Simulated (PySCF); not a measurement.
Gas-phase reaction: 3 (CH₃)₂S + 2 C₃H₃ (propargyl) → 3 CH₃SH + 3 C₃H₄ (allene)

Energies from PySCF (xtb for GFN2), thermal terms from the rigid-rotor harmonic-oscillator model, ideal gas at 1 bar. † marks an energy on the PBE0/def2-TZVP geometry and frequencies; other levels use their own. MP2 and CCSD(T) freeze the core. Open shells (unrestricted): C₃H₃ (propargyl) (multiplicity 2); the rest are closed-shell singlets. GFN2 has no spin-polarisation term. MP2 isn't extrapolated to the basis-set limit. CCSD(T) isn't extrapolated to the basis-set limit. Warning, large T1 diagnostic: C₃H₃ (propargyl) (CCSD(T)/def2-TZVPP†). Warning, spin contamination: C₃H₃ (propargyl) (CCSD(T)/def2-TZVPP†, HF/def2-TZVP†, MP2/def2-SVP†, MP2/def2-TZVPP†).

```
level                ΔH°(298 K), kJ
-------------------  --------------
BLYP/def2-TZVP†                -130
CCSD(T)/def2-TZVPP†             [?]
GFN2-xTB                       -126
HF/def2-TZVP†                   [?]
M06-2X/def2-TZVP†               -93
MP2/def2-SVP†                  -137
MP2/def2-TZVPP†                 [?]
PBE/def2-TZVP†                  -96
LDA/def2-TZVP†                  -94
ωB97M-V/def2-TZVP†              -94
ωB97X-V/def2-TZVP†              [?]
```

Question: Some entries are withheld; supply them.

Answer: 
- CCSD(T)/def2-TZVPP†, ΔH°(298 K), kJ: -95
- HF/def2-TZVP†, ΔH°(298 K), kJ: 2
- MP2/def2-TZVPP†, ΔH°(298 K), kJ: -134
- ωB97X-V/def2-TZVP†, ΔH°(298 K), kJ: -75
